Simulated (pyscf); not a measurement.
`[SiH3][GeH3]` + `[ClH]` -> `[SiH3][Cl]` + `[GeH4]` (four-centre exchange; singlet surface; Ge–Si, Cl–H broken, Cl–Si, Ge–H formed). Optimised with ωB97X-D3(BJ)/def2-SVP in PySCF. MP2 and CC: frozen core, UHF for open shells. ΔMP2 is the change of the MP2 total energy from the triple- to the quadruple-zeta basis. Rate constants from transition-state theory, CCSD(T)/def2-TZVPP + ΔMP2(QZVPP) energies (ideal gas, 1 atm, RRHO with modes under 100 cm⁻¹ raised to 100, one conformer, R ln 2 for chiral ones without a mode under 150 cm⁻¹; no tunnelling), k in cm³ molecule⁻¹ s⁻¹.

| T (K) | 1000/T | log10 k |
|---|---|---|
| 298 | 3.354 | -42.54 |
| 600 | 1.667 | ? |
| 900 | 1.111 | -22.14 |
| 1200 | 0.833 | -19.45 |

**Question.** Fit an Arrhenius line to the three values, give the activation energy, and predict k at 600 K.

**Answer.** Least squares gives log10 k = -11.91 − 9.14 × 1000/T, so Ea = 9.14 × ln 10 × 1.987 = 41.8 kcal/mol, against an electronic barrier of 40.3. At 600 K the line gives -27.14; the computed value is -27.32 (ΔG‡ = 58.6 kcal/mol), a factor 1.5 under the line, since the plot is curved. At the saddle there is also a short H–Si contact that neither side keeps. This is the saddle that the search found; another between the same sides may lie lower. The CCSD(T) − MP2 part came from the unnamed code, without density fitting, on the same reference. The frozen core leaves the outer d or s,p core shells of the metals and heavy elements correlated in the MP2 and CC values, and def2-TZVPP describes them poorly, which can shift differences by a few kcal/mol. Elements up to Kr have no core potential and no relativistic terms here.
